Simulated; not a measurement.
Input file for the program: R-CCSD(T)/aug-cc-pVDZ on C2H6 (SMILES CC) with ghost functions, monomers drawn apart or pushed together.

Input for the program:
```yaml
crystal:
  periodic: [false, false, false]
  atoms:
    - {symbol: C, position_ang: [0.27535479, 0.70634487, 4.89900082]}
    - {symbol: C, position_ang: [-0.26209857, -0.68266826, 5.22998971]}
    - {symbol: H, position_ang: [-0.44748746, 1.28548514, 4.32078936]}
    - {symbol: H, position_ang: [1.19539949, 0.64635070, 4.31418480]}
    - {symbol: H, position_ang: [0.49832379, 1.27287651, 5.80528982]}
    - {symbol: H, position_ang: [-1.18734230, -0.62332432, 5.80653011]}
    - {symbol: H, position_ang: [0.45733888, -1.25593581, 5.81787671]}
    - {symbol: H, position_ang: [-0.47318767, -1.25288460, 4.32342505]}
basis:
  gaussian:
    orbitals: aug-cc-pVDZ
    ghost_atoms:
      - {symbol: As, position_ang: [-0.01282594, -0.08954122, -0.23972559]}
      - {symbol: H, position_ang: [-0.53583125, -0.00309265, -1.67048124]}
      - {symbol: H, position_ang: [0.24337424, 1.41199377, -0.18167388]}
      - {symbol: H, position_ang: [-1.41256302, 0.06973803, 0.34269169]}
magnetization: {spin_polarized: false}
correlation: {method: ccsd_t, electrons: outside_noble_gas}
scf: {lower_state_search: off}
```

Output:

```
WARN dft: RAYON_NUM_THREADS=2 ignored (pool sized by the plan → 2); use --threads N
Functional definition: HF
these checks for a lower state are left out or cut short: stability, starts, cluster_reference, orbital_swaps, neighbouring_geometries, increment
integrals: 0.48 GiB planned
1427 factors; integrals over basis functions are off by at most 1.0e-3 eV
mean field: 0.40 GiB planned
mean field evaluation 1: about -2153.7723 eV, gradient 3.0e1 eV
mean field evaluation 2: about -2153.7723 eV, gradient 3.0e1 eV
mean field evaluation 4: about -2156.1335 eV, gradient 2.3e0 eV
mean field evaluation 8: about -2156.1564 eV, gradient 3.7e-4 eV
mean field -2156.15637071 eV, -79.2372851283 hartree, gradient 2.0e-6 eV, S^2 0.000000; 0 other end points of the search recorded, 0 dependent functions left out
2 core orbitals not correlated
reference -2156.15637071 eV, -79.2372851283 hartree; 7, 7 occupied and 154, 154 virtual orbitals, 1427 factors
second order -8.53284241 eV of doubles, -0.00000000 eV of singles
coupled cluster: 1.42 GiB planned
cycle   1  -9.25104905 eV  change   -7.2e-1 eV  update   5.7e-2
cycle   2  -9.50701352 eV  change   -2.6e-1 eV  update   1.7e-2
cycle   3  -9.53039955 eV  change   -2.3e-2 eV  update   4.4e-3
cycle   4  -9.53101738 eV  change   -6.2e-4 eV  update   1.2e-3
cycle   5  -9.53107656 eV  change   -5.9e-5 eV  update   3.2e-4
cycle   6  -9.53112855 eV  change   -5.2e-5 eV  update   9.4e-5
cycle   7  -9.53114911 eV  change   -2.1e-5 eV  update   2.3e-5
cycle   8  -9.53115695 eV  change   -7.8e-6 eV  update   6.2e-6
perturbative correction -0.26422390 eV, -0.0097100493 hartree
Total energy: -2165.95175156 eV, -79.5972587351 hartree
Checks for a lower state left out: stability, starts, cluster_reference, orbital_swaps, neighbouring_geometries, increment
```

The calculation finished and met its thresholds.

Cost: roughly 40 core-seconds.
